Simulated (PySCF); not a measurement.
C4H4BrF, SMILES C(=C=CF)(C)Br.

Coordinates come from a r2SCAN-D4/def2-SVP optimisation. This is a generated structure with no PubChem entry under its InChIKey; it may be hypothetical.

Computed with r2SCAN/def2-TZVP in PySCF.

Isolated molecule, no solvent.

```yaml
total_energy: -2828.71196 hartree
highest_occupied_level: -6.64 eV
lowest_empty_level: -1.85 eV
orbital_gap: 4.79 eV
dipole_moment: 2.03 D
quadrupole, principal values (traceless, Buckingham form, about the centre of nuclear charge): -7.87, 2.63, 5.24 D·Å
mean_static_polarisability: 74.4 bohr³ (11.02 Å³)
polarisability_principal_values: 47.7, 65.3, 110.1 bohr³
```
